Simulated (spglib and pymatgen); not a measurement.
**NdTlSe₂: a form to analyse**

A powder of NdTlSe2 is trigonal.

Simulated powder pattern, Cu Kα, λ = 1.54184 Å (kinematic, ideal powder, no thermal factors, no anomalous dispersion; the 18 strongest lines at most, above 1 %, up to 2θ = 90°):

| 2θ (°) | I/Imax (%) |
|---|---|
| 23.07 | 9.1 |
| 25.04 | 19 |
| 28.44 | 100 |
| 30.76 | 4.9 |
| 39.40 | 38 |
| 41.87 | 37 |
| 46.15 | 6.2 |
| 47.15 | 6.5 |
| 48.34 | 8.2 |
| 51.39 | 19 |
| 58.84 | 12 |
| 61.35 | 3.7 |
| 64.86 | 15 |
| 68.37 | 17 |
| 69.74 | 4.9 |
| 74.81 | 12 |
| 76.47 | 6.3 |
| 88.57 | 3.9 |

Q: Assign Miller indices and find the cell.

A: Centring R, a = 4.3150 Å, b = 4.3150 Å, c = 23.1328 Å, α = 90.00°, β = 90.00°, γ = 120.00°. Lines: 23.07° (0006), 25.04° (0 1 -1 2), 28.44° (1 0 -1 4), 30.76° (0 1 -1 5), 39.40° (0 1 -1 8), 41.87° (1 1 -2 0), 46.15° (1 0 -1 10), 47.15° (0 0 0 12), 48.34° (1 1 -2 6), 51.39° (0 2 -2 4), 58.84° (2 0 -2 8), 61.35° (0 1 -1 14), 64.86° (1 1 -2 12), 68.37° (2 1 -3 4), 69.74° (1 0 -1 16), 74.81° (1 2 -3 8), 76.47° (3 0 -3 0), 88.57° (1 1 -2 18). The structure behind the pattern has space group R-3m, hexagonal axes (No. 166); the lines alone need not fix it.

The structure is the DFT-relaxed one (GGA, GGA+U or r2SCAN) of Materials Project entry mp-568588. By spglib and pymatgen, symprec 0.01 Å.
